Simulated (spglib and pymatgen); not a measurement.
# Cu(RhS2)2 in Fd-3m

Space group Fd-3m, origin choice 1 (No. 227); a = 9.800 Å, b = 9.800 Å, c = 9.800 Å, α = 90.00°, β = 90.00°, γ = 90.00°

```csv
atom,site,symmetry,x,y,z
Cu,8b,-43m,0.5000,0.5000,0.5000
Rh,16c,.-3m,0.1250,0.1250,0.1250
S,32e,.3m,0.3662,0.3662,0.3662
```

Task: How many optical modes are there at Γ, of which symmetry, and which show in IR and Raman spectra?

Result: Point group m-3m, 14 atoms in the primitive cell, 42 modes. Γ = A1g + Eg + T1g + 3T2g + 2A2u + 2Eu + 5T1u + 2T2u. Acoustic: T1u. IR active: 4T1u. Raman active: A1g + Eg + 3T2g. Silent: T1g + 2A2u + 2Eu + 2T2u. (Labels as in phonopy's character tables, standard setting.)

The structure is the DFT-relaxed one (GGA, GGA+U or r2SCAN) of Materials Project entry mp-15613. (spglib and pymatgen; tolerance 0.01 Å.)
